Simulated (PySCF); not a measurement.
Gas-phase reaction: 4 AlCl2F → 2 AlClF2 + 3 Cl2 + 2 Al

Energies from PySCF, thermal terms from the rigid-rotor harmonic-oscillator model, ideal gas at 1 bar. The comparison is the NASA 1993 polynomial table, which mixes measured and estimated data. † marks an energy on the PBE0/def2-TZVP geometry and frequencies. CCSD(T) freezes the core. Open shells (unrestricted): Al (multiplicity 2, electronic degeneracy 6); the rest are closed-shell singlets. Spin-orbit splitting is ignored; it lowers the true energy and changes the entropy of Al. CCSD(T) isn't extrapolated to the basis-set limit; its ΔH°(298 K) is 1870.2 kJ in def2-SVP and 1834.2 kJ in def2-TZVPP. The harmonic model lacks anharmonicity and excited electronic states, which grow with temperature; levels with a mode under 35 cm⁻¹ are left out. The table's entry may be an old estimate for AlCl2F, AlClF2 (not checked at source).

log10 K (1 bar standard state):

| T (K) | table | CCSD(T)/def2-SVP† | CCSD(T)/def2-TZVPP† | HF/def2-TZVP† |
|---|---|---|---|---|
| 500 | -172.4 | -177.0 | -173.2 | -170.0 |
| 1200 | -61.4 | -63.2 | -61.7 | -60.3 |
| 1800 | -35.1 | -36.3 | -35.2 | -34.3 |
| 2000 | -29.8 | -30.9 | -29.9 | -29.1 |
| 2500 | -20.4 | -21.2 | -20.5 | -19.8 |
Ten kJ in ΔG° is worth 1.04 decades in K at 500 K and 0.21 at 2500 K.
